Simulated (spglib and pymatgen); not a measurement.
```cif
data_Co2F2Li4O4
_chemical_formula_sum 'Li4 Co2 O4 F2'
_space_group_name_H-M_alt 'P-3m1'
_space_group_IT_number 164
_space_group_name_Hall '-P 3 2"'
_cell_length_a 2.83203
_cell_length_b 2.83203
_cell_length_c 14.10922
_cell_angle_alpha 90.000
_cell_angle_beta 90.000
_cell_angle_gamma 120.000
loop_
_atom_site_label
_atom_site_type_symbol
_atom_site_symmetry_multiplicity
_atom_site_Wyckoff_symbol
_atom_site_fract_x
_atom_site_fract_y
_atom_site_fract_z
_atom_site_occupancy
Li1 Li 2 d 0.66667 0.33333 0.33380 1
Li2 Li 1 a 0.00000 0.00000 0.00000 1
Li3 Li 1 b 0.00000 0.00000 0.50000 1
Co1 Co 2 d 0.33333 0.66667 0.16690 1
O1 O 2 d 0.66667 0.33333 0.09384 1
O2 O 2 c 0.00000 0.00000 0.24000 1
F1 F 2 d 0.33333 0.66667 0.41686 1
```

### Question
Do the factor-group analysis of the Γ-point phonons.

### Answer
Point group -3m, 12 atoms in the primitive cell, 36 modes. Γ = 5A1g + 5Eg + 7A2u + 7Eu. Acoustic: A2u + Eu. IR active: 6A2u + 6Eu. Raman active: 5A1g + 5Eg. Silent: none. (Labels as in phonopy's character tables, standard setting.)

### Question
Can this crystal be polar, piezoelectric or chiral, and how many independent tensor components has it?

### Answer
```
Property                                                                                               Value
------------------------  ----------------------------------------------------------------------------------
Point group                                                                                              -3m
Centre of inversion                                                                                      yes
Chiral (Sohncke) group                                                                                    no
Spontaneous polarisation                                                                           forbidden
Dielectric tensor                                                      2 independent; non-zero ε11, ε22, ε33
Piezoelectric tensor                                                                                all zero
Elastic tensor            6 independent; non-zero C11, C12, C13, C14, C22, C23, C24, C33, C44, C55, C56, C66
```

(Cartesian frame: a along x, b in the xy plane; Voigt indices.)

The structure is the DFT-relaxed one (GGA, GGA+U or r2SCAN) of Materials Project entry mp-764063. (spglib and pymatgen; tolerance 0.01 Å.)
